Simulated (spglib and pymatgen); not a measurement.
Space group Immm (No. 71); a = 4.2265 Å, b = 6.6379 Å, c = 13.9702 Å, α = 90.00°, β = 90.00°, γ = 90.00°

| atom | site | symmetry | x | y | z |
|---|---|---|---|---|---|
| Gd | 4i | mm2 | 0.0000 | 0.0000 | 0.1315 |
| Gd | 2d | mmm | 0.0000 | 0.5000 | 0.0000 |
| Cu | 8l | m.. | 0.0000 | 0.1879 | 0.3316 |
| Ge | 4h | m2m | 0.5000 | 0.1904 | 0.0000 |
| Ge | 4j | mm2 | 0.0000 | 0.5000 | 0.2167 |

In the conventional cell, repeated periodically, the Gd atom at (0.0000, 0.5000, 0.0000) of the first cell is removed; no atom relaxes.

**Question.** Give the symmetry of the changed crystal and its independent sites.

**Answer.** Orthorhombic, point group mmm (order 8, from 8), Pearson symbol oP21. (No energy is implied.) Sites in one of the equivalent settings:

Space group Pmmm (No. 47); a = 4.226 Å, b = 6.638 Å, c = 13.970 Å, α = β = γ = 90.00°

```
atom  site  symmetry       x       y       z
----  ----  --------  ------  ------  ------
Gd      2t       mm2  0.5000  0.5000  0.3685
Gd      2q       mm2  0.0000  0.0000  0.1315
Cu      4v       m..  0.5000  0.3121  0.1684
Cu      4u       m..  0.0000  0.1879  0.3316
Ge      2o       m2m  0.5000  0.1904  0.0000
Ge      2r       mm2  0.0000  0.5000  0.2167
Ge      2s       mm2  0.5000  0.0000  0.2833
Gd      1d       mmm  0.5000  0.0000  0.5000
Ge      2n       m2m  0.0000  0.3096  0.5000
```

Structure: Materials Project mp-621619, relaxed with DFT. (spglib and pymatgen; tolerance 0.01 Å.)
